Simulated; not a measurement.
# Unnamed-code run on PtS₂ (P-3m1, 3 atoms in the cell): self-consistent single point

Computed with PBE, PAW files (plane waves; the unnamed code).

This input was run:

Input for the unnamed code:
```yaml
# PtS2
crystal:
  lattice:
    - [3.47457100, 0.00000000, 0.00000000]
    - [-1.73728600, 3.00906700, 0.00000000]
    - [0.00000000, 0.00000000, 5.48009100]
  atoms:
    - { symbol: Pt, position: [0.00000000, 0.00000000, 0.00000000] }
    - { symbol: S, position: [0.66666700, 0.33333300, 0.77966000] }
    - { symbol: S, position: [0.33333300, 0.66666700, 0.22034000] }
basis:
  ecutwfc: 420.0
kpoints:
  mp_grid: { grid: [7, 7, 4] }
hamiltonian:
  xc: pbe
  pseudopotentials: { paw: { folder: ./paw }, kind: paw }
scf:
  occupations: { method: fermi_dirac, width: 0.01 }
output:
  forces: true
  eigenvalues: true
  stress: true
```

The program printed (abridged):

```
WARN the atoms were moved onto the symmetric positions of the space group found under crystal.symmetry.tolerance 1.0e-5 (fractional …
WARN dft: RAYON_NUM_THREADS=1 ignored (pool sized by the plan → 1); use --threads N
Pseudopotentials: kind: paw
Pseudopotential: Pt, paw, valence charge 18
Pseudopotential: S, paw, valence charge 6
Crystal: 3 atoms, lattice volume = 57.296 Å³
Basis set: ecut = 420 eV, 1093 PW (Γ), exchange–correlation on 48×48×80 points (8 copies of the dense FFT grid, shifted against one another)
Bands: 19, of which v1, the nominal top of the filled ones, is band 15 counted from 1 (14 counted from 0)
Symmetry: 12 space group operations
Space group: P-3m1 (ITA 164), of the structure as read, at distance tolerance 3.9e-5 Å
k-points: 28 of 196
Initial density: superposition of atomic densities (chi_scale 0.1, normalization cell, long waves kept (reshape's long-wave potential 0.03 eV rms))
Initial wavefunctions: pseudopotential atomic-orbital guess
Eigensolver: davidson
Functional: x = pbe(κ = 0.804, μ = 0.2195149727645171), c = pbe(β = 0.06672455060314922)
SCF iter   1: F=—  HF=-14330.364057 eV  |F-HF|=—  |Δ(HF+E_count)|=         —  Δρ=7.77e-2  dr2=3.03e0  ethr=3.10e-3  ⟨swp⟩=6.7  Hψ=3048  notcnv=0
all-band conjugate gradients solve this SCF's bands
preconditioner: auto → Resta (q_TF=auto, 2.449 Å⁻¹)
SCF iter   2: F=—  HF=-14329.794860 eV  |F-HF|=—  |Δ(HF+E_count)|=   5.69e-1  Δρ=2.74e-2  dr2=2.44e-1  ethr=3.10e-3  ⟨swp⟩=3.2  Hψ=1220  notcnv=0
SCF iter   3: F=—  HF=-14329.771835 eV  |F-HF|=—  |Δ(HF+E_count)|=   2.30e-2  Δρ=1.61e-2  dr2=6.71e-2  ethr=8.14e-4  ⟨swp⟩=2.0  Hψ=714  notcnv=0
SCF iter   4: F=—  HF=-14329.767368 eV  |F-HF|=—  |Δ(HF+E_count)|=   4.47e-3  Δρ=1.61e-3  dr2=1.70e-3  ethr=2.24e-4  ⟨swp⟩=2.8  Hψ=847  notcnv=0
SCF iter   5: F=—  HF=-14329.768390 eV  |F-HF|=—  |Δ(HF+E_count)|=   1.02e-3  Δρ=3.98e-4  dr2=2.09e-4  ethr=5.66e-6  ⟨swp⟩=2.4  Hψ=924  notcnv=0
SCF iter   6: F=—  HF=-14329.768539 eV  |F-HF|=—  |Δ(HF+E_count)|=   1.49e-4  Δρ=1.52e-4  dr2=3.00e-5  ethr=6.97e-7  ⟨swp⟩=2.0  Hψ=936  notcnv=0
SCF iter   7: F=—  HF=-14329.768542 eV  |F-HF|=—  |Δ(HF+E_count)|=   3.44e-6  Δρ=2.97e-5  dr2=7.06e-7  ethr=9.99e-8  ⟨swp⟩=2.0  Hψ=854  notcnv=0
SCF iter   8: F=-14329.768543 eV  HF=-14329.768543 eV  |F-HF|=1.11e-8  |Δ(HF+E_count)|=   5.11e-7  Δρ=7.89e-6  dr2=6.63e-8  ethr=3.33e-10  ⟨swp⟩=7.9  Hψ=2787  notcnv=0
SCF 1 converged in 8 iterations: F = -14329.768543 eV  dr2 = 6.63e-8
SCF converged after 8 iterations
Free energy (F): -14329.768543 eV
Harris-Foulkes:  -14329.768543 eV  (|F-HF|=1.11e-8)
Internal energy: -14329.768543 eV  (E = F + TS)
E sigma→0 (E₀):  -14329.768543 eV
Fermi energy:    10.546411 eV
--- Per-component energies (eV) ---
  E_band       = -341.606616
  E_kinetic    = 810.762729
  E_local      = -3408.621498  (includes V_loc(G=0)·N_el)
  E_nonlocal   = 272.301301
  E_hartree    = 1379.803228
  E_xc         = -411.441960
  E_vxc        = -438.586338  (∫ρ·V_xc dr)
  E_paw        = -10700.860990  (= ΣΔE_a)
  E_vpaw       = -337.056863  (= ΣTr[D̂ρ^β])
  E_aug_tail   = 0.001090  (compensation charges beyond the density's cutoff)
  E_ewald      = -2271.712443
  E_smearing   = -0.000000  (= −TS)
  E_closure    = 0.000000  (closes the sum)
  Σ components = -14329.768543   (vs F -14329.768543, Δ=0.00e0)
--- Forces (eV/Å), atoms counted from 1 ---
  atom   1  Pt    -0.00000000    -0.00000000     0.00000000
  atom   2  S      0.00000000     0.00000000    -1.01812821
  atom   3  S     -0.00000000    -0.00000000     1.01812821
  max |Σ_I F_I| component: 2.22e-16 eV/Å
--- Stress (GPa, compression-positive) ---
       13.510871      -0.000000       0.000000
       -0.000000      13.510871      -0.000000
        0.000000      -0.000000       8.357509
  P = ⅓ Tr σ = 11.7931 GPa (117.931 kbar)
  The stress holds the Pulay correction. Without it, at fixed plane waves, as pw.x and ABINIT print it: P = 11.7466 GPa
--- Band table (eV; the first three rows and the last of 28) ---
  k-point 0: bands = ["-89.3401", "-43.5096", "-43.5096", "-43.4191", "-5.2220", "-2.3938", "3.3433", "3.3760", "3.3760", "6.2560", "6.2560", "8.2866", "9.2187", "9.2187", "9.7047", "12.8351", "12.8351", "15.3440", "15.9132"]
  k-point 1: bands = ["-89.3401", "-43.5096", "-43.5096", "-43.4192", "-5.1492", "-2.5891", "3.3799", "3.3799", "3.7307", "6.2519", "6.2519", "8.1092", "9.1701", "9.1701", "9.3452", "12.9597", "12.9597", "15.3757", "16.7448"]
  k-point 2: bands = ["-89.3401", "-43.5096", "-43.5096", "-43.4192", "-5.0678", "-2.7834", "3.3838", "3.3838", "4.1702", "6.2479", "6.2479", "7.7951", "9.0952", "9.1231", "9.1231", "13.0881", "13.0881", "15.5666", "17.5754"]
  k-point 27: bands = ["-89.3394", "-43.5336", "-43.5261", "-43.4149", "-3.0236", "-3.0103", "3.3558", "3.7253", "4.3306", "5.5813", "5.7048", "6.8986", "6.9931", "8.2635", "8.7343", "11.9589", "12.4569", "17.1349", "17.3335"]
```

The run converged in 8 iterations.

The starting cell comes from a database of computed structures (which also holds hypothetical and non-ambient phases and stackings), without a prior relaxation at this level. Its lattice was rescaled by a random factor within 2.5 % of one. Spin-orbit coupling is off. With a pressure of about 12 GPa the cell is away from its equilibrium volume at this level. Forces in this geometry exceed 1 eV/Å. The unnamed code's pressure includes its estimate of the finite-basis (Pulay) stress.
